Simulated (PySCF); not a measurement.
Gas-phase reaction: SnH₄ + F ⇌ SnH₃F + H

Energies from PySCF (xtb for GFN2), thermal terms from the rigid-rotor harmonic-oscillator model, ideal gas at 1 bar. † marks an energy on the PBE0/def2-TZVP geometry and frequencies; other levels use their own. Open shells (unrestricted): F (multiplicity 2, electronic degeneracy 6), H (multiplicity 2); the rest are closed-shell singlets. GFN2 has no spin-polarisation term. Spin-orbit splitting is ignored; it lowers the true energy and changes the entropy of F. B3LYP is the form with VWN-RPA correlation. Sn: scalar-relativistic def2 core potential, no spin-orbit coupling. SnH₃F: computed as isolated molecules; such fragments, hydroxides, amides, oligomers or adducts are transient or little studied in the gas. The harmonic model lacks anharmonicity and excited electronic states, which grow with temperature; levels with a mode under 35 cm⁻¹ are left out.

ΔH° and ΔS° at 298 K: B3LYP/def2-TZVP† -165 kJ, -10 J/K; BLYP/def2-TZVP† -183 kJ, -10 J/K; GFN2-xTB -84 kJ, -4 J/K.

With the heat capacities included, give log10 K (1 bar) at 600, 800, 1000, 1200, 1600 K from B3LYP/def2-TZVP†, BLYP/def2-TZVP†, GFN2-xTB.


```csv
T (K),B3LYP/def2-TZVP†,BLYP/def2-TZVP†,GFN2-xTB
600,13.9,15.5,7.2
800,10.4,11.6,5.5
1000,8.3,9.2,4.5
1200,6.9,7.7,3.8
1600,5.2,5.8,3.0
```
